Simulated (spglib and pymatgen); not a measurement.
An unreduced description of a crystal follows.

```
CELL_PARAMETERS angstrom
      3.65268     6.94392    -3.20696
     -7.30536     0.00000     6.41393
      3.65268   -20.83178     3.20696
ATOMIC_POSITIONS crystal
  As 0.86604 0.18458 0.33017
  As 0.28362 0.05402 0.00887
  As 0.40214 0.86328 0.50887
  As 0.74752 0.37532 0.83017
  Rb 0.35864 0.92888 0.33417
  Rb 0.79102 0.30972 0.00487
  Rb 0.87074 0.59958 0.50487
  Rb 0.27892 0.63902 0.83417
  Si 0.32483 0.61930 0.41952
  Si 0.82483 0.61930 0.91952
```

### Question
What is the symmetry of this crystal? Give space group, standard cell and sites.

### Answer
Orthorhombic, point group mmm, Pearson symbol oI20; the primitive cell holds 10 atoms. Sites, in one of the equivalent choices of origin:

Space group Ibam (No. 72); a = 7.3054 Å, b = 13.8879 Å, c = 6.4139 Å, α = β = γ = 90.00°

| atom | site | symmetry | x | y | z |
|---|---|---|---|---|---|
| Rb | 8j | ..m | 0.3354 | 0.3551 | 0.0000 |
| Si | 4b | 222 | 0.0000 | 0.5000 | 0.2500 |
| As | 8j | ..m | 0.3394 | 0.0954 | 0.0000 |

Structure: Materials Project mp-6960, relaxed with DFT. Analysis: spglib and pymatgen, 0.01 Å.
